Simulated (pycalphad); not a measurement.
Computed with pycalphad from the COST 507 light-alloy database (1999), at 1 atm. The data set is of 1999 and partly superseded. Kinetics are ignored, which matters at the lower temperatures.

Task: How does the equilibrium phase assembly of Al-0.17Zn (at.%) change on cooling from 1100 K to 350 K?

Result: 
| T (K) | phases above | phases below |
|---|---|---|
| 932.8 | liquid | fcc + liquid |
| 931.9 | fcc + liquid | fcc |
Changes were sought between steps of 25 K, so a narrower field can be missed.
